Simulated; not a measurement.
# 2,6-anthracene with amine ends, between Au (111) faces with adatoms

Aim: how well does this molecule conduct, and through which levels?

Program: an electronic-structure code. Level of theory: DFT PBE, plane waves, PAW; relaxation of a junction, electrodes held but for their tips, in the first sound run; inputs show where later runs differ. Results are calculated unless marked as measured.

### 1. Starting point

The cell holds 102 atoms: 74 Au, 2 N, 14 C and 12 H. Cell: a = 8.825 Å, b = 8.825 Å, c = 33.028 Å, α = 90.0°, β = 90.0°, γ = 60.0°. Electrodes: Au (111) 3x3 face with an adatom; the apex atoms were set 11.748 Å apart; the free molecule is Nc1ccc2cc3cc(N)ccc3cc2c1. Regions: lower lead, 37 atoms (37 Au); bridge, 28 atoms (2 N, 14 C and 12 H); upper lead, 37 atoms (37 Au). The structure is stacked along c, and the current runs across the ab planes.

### 2. Relaxation of the scattering region

The bridge and the electrodes' tips relax, while 72 atoms stay at the lead's spacing, so that the ends still repeat as a lead.

File input.yaml:

```yaml
crystal:
  lattice:
    - [8.8246926292, 0.0, 0.0]
    - [4.4123463146, 7.6424079975, 0.0]
    - [0.0, 0.0, 33.0280532304]
  atoms:
    - { symbol: Au, position: [0.722222222, 0.722222222, 0.0] }
    - { symbol: Au, position: [0.722222222, 0.055555556, 0.0] }
    - { symbol: Au, position: [0.722222222, 0.388888889, 0.0] }
    - { symbol: Au, position: [0.055555556, 0.722222222, 0.0] }
    - { symbol: Au, position: [0.055555556, 0.055555556, 0.0] }
    - { symbol: Au, position: [0.055555556, 0.388888889, 0.0] }
    - { symbol: Au, position: [0.388888889, 0.722222222, 0.0] }
    - { symbol: Au, position: [0.388888889, 0.055555556, 0.0] }
    - { symbol: Au, position: [0.388888889, 0.388888889, 0.0] }
    - { symbol: Au, position: [0.833333333, 0.833333333, 0.072719306] }
    - { symbol: Au, position: [0.833333333, 0.166666667, 0.072719306] }
    - { symbol: Au, position: [0.833333333, 0.5, 0.072719306] }
    - { symbol: Au, position: [0.166666667, 0.833333333, 0.072719306] }
    - { symbol: Au, position: [0.166666667, 0.166666667, 0.072719306] }
    - { symbol: Au, position: [0.166666667, 0.5, 0.072719306] }
    - { symbol: Au, position: [0.5, 0.833333333, 0.072719306] }
    - { symbol: Au, position: [0.5, 0.166666667, 0.072719306] }
    - { symbol: Au, position: [0.5, 0.5, 0.072719306] }
    - { symbol: Au, position: [0.944444444, 0.944444444, 0.145438613] }
    - { symbol: Au, position: [0.944444444, 0.277777778, 0.145438613] }
    - { symbol: Au, position: [0.944444444, 0.611111111, 0.145438613] }
    - { symbol: Au, position: [0.277777778, 0.944444444, 0.145438613] }
    - { symbol: Au, position: [0.277777778, 0.277777778, 0.145438613] }
    - { symbol: Au, position: [0.277777778, 0.611111111, 0.145438613] }
    - { symbol: Au, position: [0.611111111, 0.944444444, 0.145438613] }
    - { symbol: Au, position: [0.611111111, 0.277777778, 0.145438613] }
    - { symbol: Au, position: [0.611111111, 0.611111111, 0.145438613] }
    - { symbol: Au, position: [0.055555556, 0.055555556, 0.218157919] }
    - { symbol: Au, position: [0.055555556, 0.388888889, 0.218157919] }
    - { symbol: Au, position: [0.055555556, 0.722222222, 0.218157919] }
[... 7 lines left out ...]
    - { symbol: "N", position: [0.290508368, 0.718095233, 0.320861096] }
    - { symbol: C, position: [0.31164428, 0.651772022, 0.36025123] }
    - { symbol: C, position: [0.235681783, 0.552350339, 0.371423741] }
    - { symbol: C, position: [0.268269096, 0.472971313, 0.409505662] }
    - { symbol: C, position: [0.382627512, 0.486773081, 0.436765918] }
    - { symbol: C, position: [0.416933777, 0.407919663, 0.475169877] }
    - { symbol: C, position: [0.533620438, 0.419680554, 0.502192219] }
    - { symbol: C, position: [0.568331752, 0.340754507, 0.540665496] }
    - { symbol: C, position: [0.688356171, 0.348230005, 0.56702954] }
    - { symbol: C, position: [0.764318243, 0.447652193, 0.555857085] }
    - { symbol: C, position: [0.731730586, 0.527031629, 0.517775206] }
    - { symbol: C, position: [0.617372186, 0.513229789, 0.490514934] }
    - { symbol: C, position: [0.583065915, 0.592083215, 0.452110979] }
    - { symbol: C, position: [0.466379401, 0.580322153, 0.425088619] }
    - { symbol: C, position: [0.431668414, 0.659247839, 0.386615308] }
    - { symbol: "N", position: [0.709492809, 0.281905873, 0.606419583] }
    - { symbol: H, position: [0.31341489, 0.819529646, 0.318260115] }
    - { symbol: H, position: [0.176126252, 0.744018193, 0.307655209] }
    - { symbol: H, position: [0.149814689, 0.535748966, 0.350578124] }
    - { symbol: H, position: [0.204741412, 0.398611978, 0.41750683] }
    - { symbol: H, position: [0.352184598, 0.33568816, 0.484131992] }
    - { symbol: H, position: [0.500839517, 0.271974552, 0.550129114] }
    - { symbol: H, position: [0.850185712, 0.464253171, 0.576702664] }
    - { symbol: H, position: [0.795258165, 0.601391072, 0.509774088] }
    - { symbol: H, position: [0.647815199, 0.664314642, 0.443148869] }
    - { symbol: H, position: [0.49916085, 0.728027621, 0.377151685] }
    - { symbol: H, position: [0.823874332, 0.255983955, 0.619625599] }
    - { symbol: H, position: [0.686587022, 0.180470938, 0.6090205] }
[... 29 lines left out ...]
    - { symbol: Au, position: [0.611111111, 0.944444444, 0.927280694] }
    - { symbol: Au, position: [0.611111111, 0.277777778, 0.927280694] }
    - { symbol: Au, position: [0.944444444, 0.611111111, 0.927280694] }
    - { symbol: Au, position: [0.944444444, 0.944444444, 0.927280694] }
    - { symbol: Au, position: [0.944444444, 0.277777778, 0.927280694] }
    - { symbol: Au, position: [0.277777778, 0.611111111, 0.927280694] }
    - { symbol: Au, position: [0.277777778, 0.944444444, 0.927280694] }
    - { symbol: Au, position: [0.277777778, 0.277777778, 0.927280694] }
kpoints:
  mp_grid: { grid: [2, 2, 1] }
scf:
  occupations: { method: fermi_dirac, width: 0.1 }
hamiltonian:
  xc: pbe
relax:
  constraints:
    - { sites: [0, 1, 2, 3, 4, 5, 6, 7, 8, 9, 10, 11, 12, 13, 14, 15, 16, 17, 18, 19, 20, 21, 22, 23, 24, 25, 26, 27, 28, 29, 30, 31, 32, 33, 34, 35, 66, 67, 68, 69, 70, 71, 72, 73, 74, 75, 76, 77, 78, 79, 80, 81, 82, 83, 84, 85, 86, 87, 88, 89, 90, 91, 92, 93, 94, 95, 96, 97, 98, 99, 100, 101] }
  f_tol: 0.05
  max_steps: 35
```

Launch:

```sh
$ dft run input.yaml --threads 16 --pin off --max-ram 61440MiB --backend cuda --events-out ev --progress --plain --runs-dir out --max-vram 78GiB
```

Numbers of over 12 decimals in the logs are rounded to 6 here.

What it wrote:

```text
Warning: the atoms were moved onto the symmetric positions of the space group found under crystal.symmetry.tolerance 1.0e-5 (fractional; no operation is sought that the atoms, as they stand in a round, miss by more than twice it, and no atom is moved by as much as it), and the run uses the moved positions. Before a round's move an operation carried an atom to 2.05e-5 Å from where it should land, the largest such dist [...]
[...]
SCF 1 converged in 7 iterations: F = -977513.449805 eV  dr2 = 5.09e-5
[...]
relax step   2: F+E_penalty+E_count = -977513.80954372 eV  Δ(F+E_penalty+E_count) = -3.597e-1 eV  max|allowed force component| = 7.432e-1 eV/Å  Δτ_max = 0.1973 Å  (6 SCF iters, dr2 threshold 1.00e-4 eV, accepted)
[...]
SCF 4 converged in 7 iterations: F = -977513.939255 eV  dr2 = 7.00e-7
[...]
relax step   5: F+E_penalty+E_count = -977513.94593764 eV  Δ(F+E_penalty+E_count) = -6.683e-3 eV  max|allowed force component| = 6.032e-2 eV/Å  Δτ_max = 0.0790 Å  (8 SCF iters, accepted)
[...]
SCF 7 converged in 7 iterations: F = -977513.959641 eV  dr2 = 2.21e-6
[...]
relax step   8: F+E_penalty+E_count = -977513.96500950 eV  Δ(F+E_penalty+E_count) = -5.368e-3 eV  max|allowed force component| = 2.160e-1 eV/Å  Δτ_max = 0.0903 Å  (6 SCF iters, dr2 threshold 4.16e-5 eV, accepted)
[...]
relax step  11: F+E_penalty+E_count = -977513.97533716 eV  Δ(F+E_penalty+E_count) = +1.068e-4 eV  max|allowed force component| = 1.115e-1 eV/Å  Δτ_max = 0.1950 Å  (8 SCF iters, dr2 threshold 4.28e-6 eV, rejected (line search))
[...]
SCF 13 converged in 8 iterations: F = -977513.975290 eV  dr2 = 8.49e-7
[...]
relax step  14: F+E_penalty+E_count = -977513.97868440 eV  Δ(F+E_penalty+E_count) = -3.240e-3 eV  max|allowed force component| = 6.263e-2 eV/Å  Δτ_max = 0.0969 Å  (9 SCF iters, accepted)
[...]
SCF 16 converged in 9 iterations: F = -977513.981385 eV  dr2 = 2.09e-8
[...]
- { symbol: C, position: [0.560959, 0.418792, 0.501853] }
    - { symbol: C, position: [0.619065, 0.345070, 0.540783] }
    - { symbol: C, position: [0.708539, 0.400430, 0.565133] }
    - { symbol: C, position: [0.752271, 0.526633, 0.551114] }
    - { symbol: C, position: [0.700657, 0.598119, 0.513323] }
    - { symbol: C, position: [0.600988, 0.550237, 0.487723] }
    - { symbol: C, position: [0.539060, 0.627861, 0.449939] }
    - { symbol: C, position: [0.439041, 0.581208, 0.425428] }
    - { symbol: C, position: [0.380935, 0.654930, 0.386498] }
    - { symbol: N, position: [0.741869, 0.345593, 0.606100] }
    - { symbol: H, position: [0.228447, 0.780729, 0.316405] }
    - { symbol: H, position: [0.165947, 0.634863, 0.307105] }
    - { symbol: H, position: [0.175016, 0.433319, 0.356337] }
    - { symbol: H, position: [0.266330, 0.305076, 0.424851] }
    - { symbol: H, position: [0.430172, 0.273447, 0.488127] }
    - { symbol: H, position: [0.584112, 0.250137, 0.552093] }
    - { symbol: H, position: [0.824984, 0.566681, 0.570944] }
    - { symbol: H, position: [0.733670, 0.694924, 0.502430] }
    - { symbol: H, position: [0.569828, 0.726553, 0.439153] }
    - { symbol: H, position: [0.415888, 0.749863, 0.375187] }
    - { symbol: H, position: [0.834053, 0.365137, 0.620176] }
    - { symbol: H, position: [0.771553, 0.219271, 0.610875] }
    - { symbol: Au, position: [0.491839, 0.501983, 0.645163] }
    - { symbol: Au, position: [0.277778, 0.277777778, 0.709123] }
    - { symbol: Au, position: [0.277778, 0.611111111, 0.709123] }
    - { symbol: Au, position: [0.277778, 0.944444, 0.709123] }
    - { symbol: Au, position: [0.611111, 0.277777778, 0.709123] }
    - { symbol: Au, position: [0.611111111, 0.611111111, 0.709123] }
    - { symbol: Au, position: [0.611111, 0.944444, 0.709123] }
    - { symbol: Au, position: [0.944444, 0.277777778, 0.709123] }
    - { symbol: Au, position: [0.944444, 0.611111111, 0.709123] }
    - { symbol: Au, position: [0.944444444, 0.944444, 0.709123] }
    - { symbol: Au, position: [0.388889, 0.388889, 0.781842] }
    - { symbol: Au, position: [0.388889, 0.722222222, 0.781842] }
    - { symbol: Au, position: [0.388889, 0.055556, 0.781842] }
    - { symbol: Au, position: [0.722222, 0.388889, 0.781842] }
    - { symbol: Au, position: [0.722222, 0.722222222, 0.781842] }
    - { symbol: Au, position: [0.722222, 0.055556, 0.781842] }
    - { symbol: Au, position: [0.055556, 0.388889, 0.781842] }
    - { symbol: Au, position: [0.055556, 0.722222222, 0.781842] }
    - { symbol: Au, position: [0.055556, 0.055556, 0.781842] }
    - { symbol: Au, position: [0.500000, 0.500000, 0.854561] }
    - { symbol: Au, position: [0.500000, 0.833333, 0.854561] }
    - { symbol: Au, position: [0.5, 0.166667, 0.854561] }
    - { symbol: Au, position: [0.833333, 0.500000, 0.854561] }
    - { symbol: Au, position: [0.833333333, 0.833333, 0.854561] }
    - { symbol: Au, position: [0.833333, 0.166667, 0.854561] }
    - { symbol: Au, position: [0.166667, 0.500000, 0.854561] }
    - { symbol: Au, position: [0.166667, 0.833333, 0.854561] }
    - { symbol: Au, position: [0.166667, 0.166667, 0.854561] }
    - { symbol: Au, position: [0.611111111, 0.611111111, 0.927281] }
    - { symbol: Au, position: [0.611111, 0.944444, 0.927281] }
    - { symbol: Au, position: [0.611111, 0.277777778, 0.927281] }
    - { symbol: Au, position: [0.944444, 0.611111111, 0.927281] }
    - { symbol: Au, position: [0.944444444, 0.944444, 0.927281] }
    - { symbol: Au, position: [0.944444, 0.277777778, 0.927281] }
    - { symbol: Au, position: [0.277778, 0.611111111, 0.927281] }
    - { symbol: Au, position: [0.277778, 0.944444, 0.927281] }
    - { symbol: Au, position: [0.277778, 0.277777778, 0.927281] }
```

Wall time 51 s (1 × NVIDIA GB200 with 16 threads of Arm Neoverse V2, shared host); peak memory 2 GiB; 2.3 min of CPU time.

Relaxation path:

| step | energy less that of the first step (eV) | largest force component (eV/Å) |
| --- | --- | --- |
| 1 | 0.0000 | 1.5769 |
| 2 | -0.3597 | 0.7432 |
| 3 | -0.4684 | 0.2111 |
| 4 | -0.4894 | 0.0598 |
| 5 | -0.4961 | 0.0603 |
| 6 | -0.5041 | 0.1071 |
| 7 | -0.5098 | 0.2039 |
| 8 | -0.5152 | 0.2160 |
| 9 | -0.5218 | 0.1590 |
| 10 | -0.5256 | 0.1020 |
| 11 | -0.5255 | 0.1115 |
| 12 | -0.5256 | 0.1022 |
| 13 | -0.5255 | 0.1126 |
| 14 | -0.5289 | 0.0626 |
| 15 | -0.5309 | 0.0196 |
| 16 | -0.5316 | 0.0311 |

Relaxation steps 11, 13 were tried and not accepted.

The atoms that moved most (Å):

| atom | dx | dy | dz | length |
| --- | --- | --- | --- | --- |
| H55 | -0.571 | -0.834 | -0.018 | 1.011 |
| H64 | 0.571 | 0.834 | 0.018 | 1.011 |
| H54 | -0.921 | -0.297 | -0.061 | 0.970 |
| H65 | 0.921 | 0.297 | 0.061 | 0.969 |
| H56 | -0.230 | -0.783 | 0.190 | 0.838 |
| H60 | 0.230 | 0.783 | -0.190 | 0.838 |
| H57 | 0.131 | -0.715 | 0.243 | 0.766 |
| H61 | -0.131 | 0.715 | -0.243 | 0.766 |

This step gave:

| Item | Value |
| --- | --- |
| energy at zero smearing | -977513.3756 eV |

The largest force component on a free atom ends at 0.031 eV/Å, under the limit of 0.05. The apex atoms end 11.99 Å apart, and their nearest bridge atoms lie at 2.32 Å (Au–N) and 2.32 Å (Au–N).

(Continued in part 2 of 3.)

[Logs are printed without paths, hosts, clocks, repeated set-up lines and the standing remarks that a program may print on its own settings, such as how far it seeks lower states.]

[Hosts, paths, dates, database ids (printed as entryN), source tags and the programs' standing remarks are cut or masked in the printed files.]
